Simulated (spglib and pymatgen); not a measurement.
Here is the system:

```
CELL_PARAMETERS angstrom
     -2.07991     2.07991     5.28284
      2.07991    -2.07991     5.28284
      2.07991     2.07991    -5.28284
ATOMIC_POSITIONS crystal
  Nd 0.00000 0.00000 0.00000
  Ga 0.61706 0.61706 0.00000
  Ga 0.38294 0.38294 0.00000
  Ga 0.75000 0.25000 0.50000
  Cu 0.25000 0.75000 0.50000
```

Question: What is the symmetry of this crystal? Give space group, standard cell and sites.

Answer: Tetragonal, point group -42m, Pearson symbol tI10; the primitive cell holds 5 atoms. Sites, in one of the equivalent choices of origin:

Space group I-4m2 (No. 119); a = b = 4.1598 Å, c = 10.5657 Å, α = β = γ = 90.00°

```json
[
 {"atom": "Nd", "site": "2a", "symmetry": "-4m2", "x": "0.0000", "y": "0.0000", "z": "0.0000"},
 {"atom": "Ga", "site": "4e", "symmetry": "2mm.", "x": "0.0000", "y": "0.0000", "z": "0.3829"},
 {"atom": "Ga", "site": "2c", "symmetry": "-4m2", "x": "0.0000", "y": "0.5000", "z": "0.2500"},
 {"atom": "Cu", "site": "2d", "symmetry": "-4m2", "x": "0.5000", "y": "0.0000", "z": "0.2500"}
]
```

The structure is the DFT-relaxed one (GGA, GGA+U or r2SCAN) of Materials Project entry mp-1220168. Analysis: spglib and pymatgen, 0.01 Å.
